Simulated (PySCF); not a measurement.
The multiplicity is imposed and other spin states were not computed.

Cartesian coordinates (Å):
```xyz
5

Zn     0.0507     0.0546     0.0571
F      1.1879    -0.1218    -1.2609
N     -0.9687     0.2137     1.5631
H     -1.7132    -0.4976     1.5993
H     -1.4597     1.1186     1.6003
```
Charge 0, multiplicity 1.

Task: Give the dipole moment, charge on the central atom (Mulliken), HOMO–LUMO gap, total energy, charge on the central atom (meta-Löwdin), LUMO and HOMO at the level TPSSh-D3(BJ)/def2-TZVP // PBE-D3(BJ)/def2-SVP (PySCF 2.14.0).

Result: 
| Quantity | Value |
|---|---|
| dipole moment | 2.70 D |
| charge on the central atom (Mulliken) | 0.63 e |
| HOMO–LUMO gap | 5.41 eV |
| total energy | -1935.2916 Ha |
| charge on the central atom (meta-Löwdin) | 1.25 e |
| LUMO | -1.43 eV |
| HOMO | -6.84 eV |
